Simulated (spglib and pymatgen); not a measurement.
Space group I4₁/amd, origin choice 1 (No. 141); a = b = 5.467 Å, c = 10.996 Å, α = β = γ = 90.00°

```
atom  site  symmetry       x       y       z
----  ----  --------  ------  ------  ------
Sr      4a      -4m2  0.0000  0.0000  0.0000
H      16h       .m.  0.1471  0.0000  0.2959
N       8e      2mm.  0.0000  0.0000  0.2382
```

The cell is strained by -2 % along [001]; perpendicular directions and fractional coordinates are kept.

### Question
Give the symmetry of the changed crystal and its independent sites.

### Answer
Tetragonal, point group 4/mmm (order 16, from 16), Pearson symbol tI28. Geometry alone; nothing is said of energy. Sites in one of the equivalent settings:

Space group I4₁/amd, origin choice 1 (No. 141); a = b = 5.4675 Å, c = 10.7757 Å, α = β = γ = 90.00°

```
atom  site  symmetry       x       y       z
----  ----  --------  ------  ------  ------
Sr      4a      -4m2  0.0000  0.0000  0.0000
H      16h       .m.  0.1471  0.0000  0.2959
N       8e      2mm.  0.0000  0.0000  0.2382
```

Coordinates from mp-696969 of the Materials Project (computed, not measured). By spglib and pymatgen, symprec 0.01 Å.
